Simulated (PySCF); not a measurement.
Gas-phase reaction: GeHCl + 2 HCl = GeH3 + 3 Cl

Energies from PySCF, thermal terms from the rigid-rotor harmonic-oscillator model, ideal gas at 1 bar. † marks an energy on the PBE0/def2-TZVP geometry and frequencies; other levels use their own. MP2 and CCSD(T) freeze the core. Open shells (unrestricted): GeH3 (multiplicity 2), Cl (multiplicity 2, electronic degeneracy 6); the rest are closed-shell singlets. Spin-orbit splitting is ignored; it lowers the true energy and changes the entropy of Cl. B3LYP is the form with VWN-RPA correlation. Ge: all electrons, no relativistic terms. GeHCl, GeH3: computed as isolated molecules; such fragments, hydroxides, amides, oligomers or adducts are transient or little studied in the gas. MP2 isn't extrapolated to the basis-set limit; its ΔH°(298 K) is 642.7 kJ in def2-SVP and 722.7 kJ in def2-TZVPP. CCSD(T) isn't extrapolated to the basis-set limit; its ΔH°(298 K) is 626.0 kJ in def2-SVP and 686.1 kJ in def2-TZVPP. The harmonic model lacks anharmonicity and excited electronic states, which grow with temperature; levels with a mode under 35 cm⁻¹ are left out.

```json
[
 {"level": "B3LYP/def2-TZVP†", "ΔE electronic, kJ": "697", "ΔH°(298 K), kJ": "696", "ΔS°(298 K), J/K": "97", "ΔG°(1400 K), kJ": "552"},
 {"level": "CCSD(T)/def2-SVP†", "ΔE electronic, kJ": "626", "ΔH°(298 K), kJ": "626", "ΔS°(298 K), J/K": "97", "ΔG°(1400 K), kJ": "482"},
 {"level": "HF/def2-TZVP†", "ΔE electronic, kJ": "459", "ΔH°(298 K), kJ": "458", "ΔS°(298 K), J/K": "97", "ΔG°(1400 K), kJ": "314"},
 {"level": "MP2/def2-TZVPP†", "ΔE electronic, kJ": "723", "ΔH°(298 K), kJ": "723", "ΔS°(298 K), J/K": "97", "ΔG°(1400 K), kJ": "579"},
 {"level": "PBE/def2-SVP", "ΔE electronic, kJ": "726", "ΔH°(298 K), kJ": "726", "ΔS°(298 K), J/K": "96", "ΔG°(1400 K), kJ": "582"}
]
```
ΔH° is lowest at HF/def2-TZVP† and highest at PBE/def2-SVP. No reference value is set beside these.
